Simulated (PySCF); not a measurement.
Computed IR spectrum (relative IR intensity) of a molecule C4H9O, multiplicity 2. Geometry: PBE-D3(BJ)/def2-SVP. Other conformers were not sampled. Computed with PBE-D3(BJ)/def2-SVP run with PySCF. Harmonic, unscaled wavenumbers; measured fundamentals usually lie a few per cent lower.

Lines under 2 % of the strongest are left out, and lines within 2 cm⁻¹ are merged.

ν (cm⁻¹): 107 (vw), 148 (vw), 244 (w), 317 (s), 355 (m), 461 (w), 503 (m), 788 (w), 932 (vw), 1010 (w), 1063 (vs), 1094 (m), 1173 (vw), 1257 (w), 1346 (w), 1365 (m), 1380 (m), 2865 (m), 2890 (s), 2942 (m), 2972 (m), 2997 (m), 3022 (m), 3072 (w), 3185 (w), 3698 (w) (against the strongest line: vs over 80 %, s over 45 %, m over 15 %, w over 4 %, vw less)

Q: Which structure fits?
(A) CC[CH]CO
(B) CCCC[O]
(C) [CH2]CCCO
(D) C[CH]OCC

A: C, [CH2]CCCO
